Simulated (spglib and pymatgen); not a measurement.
```cif
data_Al16Ti8
_chemical_formula_sum 'Ti8 Al16'
_space_group_name_H-M_alt 'I41/amd :1'
_space_group_IT_number 141
_space_group_name_Hall 'I 4bw 2bw -1bw'
_cell_length_a 3.94871
_cell_length_b 3.94871
_cell_length_c 24.15303
_cell_angle_alpha 90.000
_cell_angle_beta 90.000
_cell_angle_gamma 90.000
loop_
_atom_site_label
_atom_site_type_symbol
_atom_site_symmetry_multiplicity
_atom_site_Wyckoff_symbol
_atom_site_fract_x
_atom_site_fract_y
_atom_site_fract_z
_atom_site_occupancy
Ti1 Ti 8 e 0.00000 0.00000 0.07800 1
Al1 Al 8 e 0.00000 0.00000 0.41362 1
Al2 Al 8 e 0.00000 0.00000 0.25003 1
```

Q: Do the factor-group analysis of the Γ-point phonons.

A: Point group 4/mmm, 12 atoms in the primitive cell, 36 modes. Γ = 3A1g + 3B1g + 6Eg + 3A2u + 3B2u + 6Eu. Acoustic: A2u + Eu. IR active: 2A2u + 5Eu. Raman active: 3A1g + 3B1g + 6Eg. Silent: 3B2u. (Labels as in phonopy's character tables, standard setting.)

The structure is the DFT-relaxed one (GGA, GGA+U or r2SCAN) of Materials Project entry mp-567705. Analysis: spglib and pymatgen, 0.01 Å.
